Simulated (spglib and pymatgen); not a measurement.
# Ho5Ge3C in P6₃/mcm

Space group P6₃/mcm (No. 193); a = b = 8.4097 Å, c = 6.4330 Å, α = β = 90.00°, γ = 120.00°

| atom | site | symmetry | x | y | z |
|---|---|---|---|---|---|
| Ho | 4d | 3.2 | 0.3333 | 0.6667 | 0.0000 |
| Ho | 6g | m2m | 0.2201 | 0.2201 | 0.2500 |
| Ge | 6g | m2m | 0.5907 | 0.5907 | 0.2500 |
| C | 2b | -3.m | 0.0000 | 0.0000 | 0.0000 |

In the conventional cell, repeated periodically, the Ho atom at (0.2201, 0.2201, 0.2500) of the first cell is removed; no atom relaxes.

Question: Which space group has the crystal after this change?

Answer: Orthorhombic, point group mm2 (order 4, from 24), Pearson symbol oS34. Geometry alone; nothing is said of energy. Sites in one of the equivalent settings:

Space group Amm2 (No. 38); a = 6.4330 Å, b = 14.5660 Å, c = 8.4097 Å, α = 90.00°, β = 90.00°, γ = 90.00°

| atom | site | symmetry | x | y | z |
|---|---|---|---|---|---|
| Ho | 8f | 1 | 0.2500 | 0.3333 | 0.0000 |
| Ho | 4d | m.. | 0.0000 | 0.3899 | 0.3899 |
| Ho | 4e | m.. | 0.5000 | 0.1101 | 0.1101 |
| Ho | 2b | mm2 | 0.5000 | 0.5000 | 0.2799 |
| Ge | 4d | m.. | 0.0000 | 0.2046 | 0.2046 |
| Ge | 4e | m.. | 0.5000 | 0.2954 | 0.2954 |
| Ge | 2b | mm2 | 0.5000 | 0.5000 | 0.9093 |
| Ge | 2a | mm2 | 0.0000 | 0.0000 | 0.5908 |
| C | 4c | .m. | 0.2500 | 0.0000 | 0.0000 |

Coordinates from mp-1105990 of the Materials Project (computed, not measured). Analysis: spglib and pymatgen, 0.01 Å.
